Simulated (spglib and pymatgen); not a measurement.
K2Cd3SnAs4: a form to analyse

```cif
data_As8Cd6K4Sn2
_chemical_formula_sum 'K4 Cd6 Sn2 As8'
_space_group_name_H-M_alt 'Cm'
_space_group_IT_number 8
_space_group_name_Hall 'C -2y'
_cell_length_a 18.14035
_cell_length_b 4.44601
_cell_length_c 7.71959
_cell_angle_alpha 90.000
_cell_angle_beta 115.182
_cell_angle_gamma 90.000
loop_
_space_group_symop_operation_xyz
  'x, y, z'
  'x, -y, z'
  'x+1/2, y+1/2, z'
  'x+1/2, -y+1/2, z'
loop_
_atom_site_label
_atom_site_type_symbol
_atom_site_symmetry_multiplicity
_atom_site_Wyckoff_symbol
_atom_site_fract_x
_atom_site_fract_y
_atom_site_fract_z
_atom_site_occupancy
K1 K 2 a 0.49193 0.00000 0.48754 1
K2 K 2 a 0.49614 0.50000 0.00037 1
Cd1 Cd 2 a 0.19652 0.00000 0.51783 1
Cd2 Cd 2 a 0.32315 0.00000 0.97610 1
Cd3 Cd 2 a 0.31996 0.50000 0.50316 1
Sn1 Sn 2 a 0.18503 0.50000 0.03007 1
As1 As 2 a 0.36891 0.00000 0.69978 1
As2 As 2 a 0.34671 0.50000 0.18467 1
As3 As 2 a 0.13170 0.50000 0.30073 1
As4 As 2 a 0.13405 0.00000 0.79976 1
```

Which lines does a powder of this crystal give with Cu Kα radiation (λ = 1.54184 Å)?

Simulated powder pattern, Cu Kα, λ = 1.54184 Å (kinematic, ideal powder, no thermal factors, no anomalous dispersion; the 30 strongest lines at most, above 1 %, up to 2θ = 90°):

```json
[
 {"2θ (°)": "10.78", "d (Å)": "8.208", "I/Imax (%)": "100", "hkl": "(200)"},
 {"2θ (°)": "21.65", "d (Å)": "4.104", "I/Imax (%)": "16", "hkl": "(400)"},
 {"2θ (°)": "23.04", "d (Å)": "3.860", "I/Imax (%)": "22", "hkl": "(-2 0 2)"},
 {"2θ (°)": "23.09", "d (Å)": "3.853", "I/Imax (%)": "42", "hkl": "(-1 1 1)"},
 {"2θ (°)": "25.50", "d (Å)": "3.493", "I/Imax (%)": "27", "hkl": "(002)+(-4 0 2)"},
 {"2θ (°)": "25.54", "d (Å)": "3.488", "I/Imax (%)": "52", "hkl": "(-3 1 1)+(111)"},
 {"2θ (°)": "31.83", "d (Å)": "2.812", "I/Imax (%)": "32", "hkl": "(-6 0 2)+(202)"},
 {"2θ (°)": "31.86", "d (Å)": "2.809", "I/Imax (%)": "68", "hkl": "(311)+(-5 1 1)"},
 {"2θ (°)": "32.73", "d (Å)": "2.736", "I/Imax (%)": "30", "hkl": "(600)"},
 {"2θ (°)": "40.41", "d (Å)": "2.232", "I/Imax (%)": "25", "hkl": "(-8 0 2)+(402)"},
 {"2θ (°)": "40.43", "d (Å)": "2.231", "I/Imax (%)": "53", "hkl": "(511)+(-7 1 1)"},
 {"2θ (°)": "40.50", "d (Å)": "2.227", "I/Imax (%)": "74", "hkl": "(-3 1 3)"},
 {"2θ (°)": "40.58", "d (Å)": "2.223", "I/Imax (%)": "38", "hkl": "(020)"},
 {"2θ (°)": "42.04", "d (Å)": "2.149", "I/Imax (%)": "14", "hkl": "(-5 1 3)+(-1 1 3)"},
 {"2θ (°)": "42.11", "d (Å)": "2.146", "I/Imax (%)": "7.7", "hkl": "(220)"},
 {"2θ (°)": "46.39", "d (Å)": "1.957", "I/Imax (%)": "8.4", "hkl": "(113)+(-7 1 3)"},
 {"2θ (°)": "48.54", "d (Å)": "1.875", "I/Imax (%)": "8.6", "hkl": "(022)+(-4 2 2)"},
 {"2θ (°)": "52.39", "d (Å)": "1.746", "I/Imax (%)": "7.5", "hkl": "(004)+(-8 0 4)"},
 {"2θ (°)": "52.47", "d (Å)": "1.744", "I/Imax (%)": "15", "hkl": "(-6 2 2)+(222)"},
 {"2θ (°)": "53.02", "d (Å)": "1.727", "I/Imax (%)": "28", "hkl": "(313)+(-9 1 3)"},
 {"2θ (°)": "53.08", "d (Å)": "1.725", "I/Imax (%)": "14", "hkl": "(620)"},
 {"2θ (°)": "58.53", "d (Å)": "1.577", "I/Imax (%)": "8.6", "hkl": "(204)+(-10 0 4)"},
 {"2θ (°)": "58.61", "d (Å)": "1.575", "I/Imax (%)": "16", "hkl": "(-8 2 2)+(422)"},
 {"2θ (°)": "61.39", "d (Å)": "1.510", "I/Imax (%)": "14", "hkl": "(911)+(-11 1 1)"},
 {"2θ (°)": "73.45", "d (Å)": "1.289", "I/Imax (%)": "9.1", "hkl": "(-13 1 1)+(11 1 1)"},
 {"2θ (°)": "73.65", "d (Å)": "1.286", "I/Imax (%)": "8.6", "hkl": "(224)+(-10 2 4)"},
 {"2θ (°)": "73.73", "d (Å)": "1.285", "I/Imax (%)": "8.7", "hkl": "(531)+(-7 3 1)"},
 {"2θ (°)": "73.78", "d (Å)": "1.284", "I/Imax (%)": "12", "hkl": "(-3 3 3)"},
 {"2θ (°)": "76.19", "d (Å)": "1.249", "I/Imax (%)": "7.4", "hkl": "(-12 2 2)+(822)"},
 {"2θ (°)": "83.08", "d (Å)": "1.163", "I/Imax (%)": "7.3", "hkl": "(333)+(-9 3 3)"}
]
```

Structure: Materials Project mp-1223689, relaxed with DFT. Analysis: spglib and pymatgen, 0.01 Å.
